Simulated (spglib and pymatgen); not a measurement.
Space group R-3m, hexagonal axes (No. 166); a = b = 4.2644 Å, c = 31.4696 Å, α = β = 90.00°, γ = 120.00°

```
atom  site  symmetry       x       y       z
----  ----  --------  ------  ------  ------
Ce      3b       -3m  0.0000  0.0000  0.5000
Al      6c        3m  0.0000  0.0000  0.0834
Al      6c        3m  0.0000  0.0000  0.3076
Ge      6c        3m  0.0000  0.0000  0.2237
Au      3a       -3m  0.0000  0.0000  0.0000
```

Problem. Expand the sites to the full conventional cell.

Solution. 24 atoms, in fractional coordinates:

```
atom       x       y       z
----  ------  ------  ------
Ce    0.0000  0.0000  0.5000
Ce    0.3333  0.6667  0.1667
Ce    0.6667  0.3333  0.8333
Al    0.0000  0.0000  0.0834
Al    0.0000  0.0000  0.9166
Al    0.3333  0.6667  0.5833
Al    0.3333  0.6667  0.7501
Al    0.6667  0.3333  0.2499
Al    0.6667  0.3333  0.4167
Al    0.0000  0.0000  0.3076
Al    0.0000  0.0000  0.6924
Al    0.3333  0.6667  0.3591
Al    0.3333  0.6667  0.9743
Al    0.6667  0.3333  0.0257
Al    0.6667  0.3333  0.6409
Ge    0.0000  0.0000  0.2237
Ge    0.0000  0.0000  0.7763
Ge    0.3333  0.6667  0.4430
Ge    0.3333  0.6667  0.8904
Ge    0.6667  0.3333  0.1096
Ge    0.6667  0.3333  0.5570
Au    0.0000  0.0000  0.0000
Au    0.3333  0.6667  0.6667
Au    0.6667  0.3333  0.3333
```

Structure: Materials Project mp-12017, relaxed with DFT. (spglib and pymatgen; tolerance 0.01 Å.)
